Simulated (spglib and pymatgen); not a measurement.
Fe$_{3}$NiAs$_{8}$ structure problem

Fe$_{3}$NiAs$_{8}$: monoclinic, a = 5.1979 Å, b = 2.9792 Å, c = 11.8768 Å, α = 90.00°, β = 90.07°, γ = 90.00°.

Compute d for (311) and (0 -2 3) and their interplanar angle.

d(311) = 1.486 Å, d(0 -2 3) = 1.394 Å, angle between normals 115.0°; both lie in the zone [5 -9 -6].

Compute d for (3 0 -2) and (1 2 -1) and their interplanar angle.

d(3 0 -2) = 1.664 Å, d(1 2 -1) = 1.422 Å, angle between normals 72.8°; both lie in the zone [416].

Compute d for (-1 2 1) and (2 1 -2) and their interplanar angle.

d(-1 2 1) = 1.422 Å, d(2 1 -2) = 1.860 Å, angle between normals 68.7°; both lie in the zone [-1 0 -1].

Structure: Materials Project mp-1224768, relaxed with DFT. Analysis: spglib and pymatgen, 0.01 Å.
